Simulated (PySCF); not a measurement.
Gas-phase reaction: 2 NO + 2 Si = 2 SiN + O2

Energies from PySCF (xtb for GFN2), thermal terms from the rigid-rotor harmonic-oscillator model, ideal gas at 1 bar. The comparison is the NASA 1993 polynomial table, which mixes measured and estimated data. After a fit of one offset per element over all species, the range-separated, M06-2X, PBE0/def2-QZVP and CCSD(T)/def2-TZVPP enthalpies, where run, lie to one side of the table for SiN (+118 kJ/mol): a fault of the table's entry, another state or a shared error of the levels is possible; this was not checked at source. † marks an energy on the PBE0/def2-TZVP geometry and frequencies; other levels use their own. 6-31G* has spherical d functions here. Open shells (unrestricted): NO (multiplicity 2, electronic degeneracy 4), Si (multiplicity 3, electronic degeneracy 9), SiN (multiplicity 2), O2 (multiplicity 3). GFN2 has no spin-polarisation term. Spin-orbit splitting is ignored; it lowers the true energy and changes the entropy of NO, Si. B3LYP is the form with VWN-RPA correlation. For this reaction the table lies outside the span of B3LYP, M06-2X, PBE0, r2SCAN, ωB97M-V, ωB97X-V in their largest bases here; which side is off was not settled. The harmonic model lacks anharmonicity and excited electronic states, which grow with temperature; levels with a mode under 35 cm⁻¹ are left out. The table's entry may be an old estimate for SiN (not checked at source).

ΔH° and ΔS° at 298 K: table -338 kJ, -119 J/K; B3LYP/6-31G* -99 kJ, -121 J/K; B3LYP/def2-TZVP† -126 kJ, -121 J/K; BLYP/def2-TZVP† -170 kJ, -121 J/K; GFN2-xTB -464 kJ, -121 J/K; M06-2X/def2-TZVP† -123 kJ, -121 J/K.

Q: With the heat capacities included, give log10 K at 500, 600, 1400, 1800, 2000 K for each.

A: 
```csv
T (K),table,B3LYP/6-31G*,B3LYP/def2-TZVP†,BLYP/def2-TZVP†,GFN2-xTB,M06-2X/def2-TZVP†
500,29.0,4.0,6.8,11.4,42.1,6.5
600,23.1,2.2,4.6,8.4,34.0,4.3
1400,6.1,-2.8,-1.9,-0.2,10.6,-2.0
1800,3.3,-3.7,-2.9,-1.7,6.7,-3.0
2000,2.3,-4.0,-3.3,-2.2,5.4,-3.4
```
Ten kJ in ΔG° is worth 1.04 decades in K at 500 K and 0.26 at 2000 K. Holding ΔH° and ΔS° at their 298 K values would give 2.6 (table), -3.7 (B3LYP/6-31G*), -3.0 (B3LYP/def2-TZVP†) at 2000 K.
